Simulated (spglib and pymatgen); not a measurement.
Cs$_{8}$Fe$_{2}$O$_{7}$: monoclinic, a = 7.3900 Å, b = 18.0342 Å, c = 7.2213 Å, α = 90.00°, β = 118.97°, γ = 90.00°.

Question: Compute d for (0 -2 3) and (223) and their interplanar angle.

Answer: d(0 -2 3) = 2.051 Å, d(223) = 1.450 Å, angle between normals 32.3°; both lie in the zone [-6 3 2].

Question: Compute d for (0 -2 3) and (1 3 -2) and their interplanar angle.

Answer: d(0 -2 3) = 2.051 Å, d(1 3 -2) = 3.095 Å, angle between normals 147.7°; both lie in the zone [-5 3 2].

Question: Give the spacings of the planes (1 -2 3) and (201) and the angle between them.

Answer: d(1 -2 3) = 1.733 Å, d(201) = 2.438 Å, angle between normals 29.5°; both lie in the zone [-2 5 4].

Structure: Materials Project mp-1198676, relaxed with DFT. By spglib and pymatgen, symprec 0.01 Å.
